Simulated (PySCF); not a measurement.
Gas-phase reaction: GaNH2 + 2 Cl → GaCl2NH2

Energies from PySCF (xtb for GFN2), thermal terms from the rigid-rotor harmonic-oscillator model, ideal gas at 1 bar. † marks an energy on the PBE0/def2-TZVP geometry and frequencies; other levels use their own. CCSD(T) freezes the core. Open shells (unrestricted): Cl (multiplicity 2); the rest are closed-shell singlets. GFN2 has no spin-polarisation term. Spin-orbit splitting is ignored; it lowers the true energy and changes the entropy of Cl. B3LYP is the form with VWN-RPA correlation. Ga: all electrons, no relativistic terms. GaNH2, GaCl2NH2: computed as isolated molecules; such fragments, hydroxides, amides, oligomers or adducts are transient or little studied in the gas. CCSD(T) isn't extrapolated to the basis-set limit. Warning, point group unlike the PBE0 one: GaCl2NH2 (GFN2-xTB, PBE/def2-SVP).

```json
[
 {"level": "B3LYP/def2-TZVP†", "ΔH°(298 K), kJ": "?"},
 {"level": "BLYP/def2-TZVP†", "ΔH°(298 K), kJ": "-610"},
 {"level": "CCSD(T)/def2-SVP†", "ΔH°(298 K), kJ": "-645"},
 {"level": "GFN2-xTB", "ΔH°(298 K), kJ": "-675"},
 {"level": "PBE/def2-SVP", "ΔH°(298 K), kJ": "-683"},
 {"level": "PBE0/def2-QZVP†", "ΔH°(298 K), kJ": "?"},
 {"level": "PBE0/def2-SVP†", "ΔH°(298 K), kJ": "?"},
 {"level": "LDA/def2-TZVP†", "ΔH°(298 K), kJ": "?"},
 {"level": "ωB97X-V/def2-TZVP†", "ΔH°(298 K), kJ": "-695"}
]
```

Task: What belongs in the gaps?

Result: 
- B3LYP/def2-TZVP†, ΔH°(298 K), kJ: -631
- PBE0/def2-QZVP†, ΔH°(298 K), kJ: -681
- PBE0/def2-SVP†, ΔH°(298 K), kJ: -686
- LDA/def2-TZVP†, ΔH°(298 K), kJ: -785
